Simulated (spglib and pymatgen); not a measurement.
# Pr2WC2: a form to analyse

Space group P4₂/mnm (No. 136); a = b = 5.833 Å, c = 10.533 Å, α = β = γ = 90.00°

```tsv
atom	site	symmetry	x	y	z
Pr	8j	..m	0.1958	0.1958	0.3432
W	4f	m.2m	0.1775	0.1775	0.0000
C	4e	2.mm	0.0000	0.0000	0.1391
C	4c	2/m..	0.0000	0.5000	0.0000
```

Question: List the spots of the zero-order Laue zone for the beam along [210].

Answer: one of each Friedel pair, out to 0.79 1/Å (kinematic intensities, thin crystal, no double diffraction; above 0.5 % of the strongest):

```
hkl      g (1/Å)  d (Å)  I (%)
-------  -------  -----  -----
002        0.190  5.266    3.6
004        0.380  2.633    2.9
1 -2 0     0.383  2.609     71
1 -2 2     0.428  2.338    1.1
1 -2 -2    0.428  2.338    1.1
1 -2 3     0.478  2.094     13
1 -2 -3    0.478  2.094     13
006        0.570  1.755    100
1 -2 6     0.687  1.456     23
1 -2 -6    0.687  1.456     23
008        0.760  1.317    9.4
1 -2 7     0.767  1.303    0.5
1 -2 -7    0.767  1.303    0.5
2 -4 2     0.790  1.266    0.9
2 -4 -2    0.790  1.266    0.9
```

Coordinates from mp-568326 of the Materials Project (computed, not measured). By spglib and pymatgen, symprec 0.01 Å.
